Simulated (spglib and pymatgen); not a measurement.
Data:

```
CELL_PARAMETERS angstrom
      0.00000     4.04359     4.04359
      4.04359     0.00000     4.04359
      4.04359     4.04359     0.00000
ATOMIC_POSITIONS crystal
  K  0.00000 0.00000 0.00000
  Eu 0.50000 0.50000 0.50000
  Nb 0.25000 0.25000 0.25000
  Nb 0.75000 0.75000 0.75000
  O  0.50000 0.50000 0.00000
  O  0.00000 0.00000 0.50000
  O  0.00000 0.50000 0.50000
  O  0.50000 0.00000 0.00000
  O  0.50000 0.00000 0.50000
  O  0.00000 0.50000 0.00000
```

Task: Find the space group, the conventional cell and the occupied Wyckoff positions.

Result: Cubic, point group m-3m, Pearson symbol cF40; the primitive cell holds 10 atoms. Sites, in one of the equivalent choices of origin:

Space group Fm-3m (No. 225); a = b = c = 8.0872 Å, α = β = γ = 90.00°

```
atom  site  symmetry       x       y       z
----  ----  --------  ------  ------  ------
K       4a      m-3m  0.0000  0.0000  0.0000
Eu      4b      m-3m  0.5000  0.5000  0.5000
Nb      8c      -43m  0.2500  0.2500  0.2500
O      24d      m.mm  0.0000  0.2500  0.2500
```

Coordinates from mp-1523183 of the Materials Project (computed, not measured). Worked out with spglib and pymatgen to 0.01 Å.
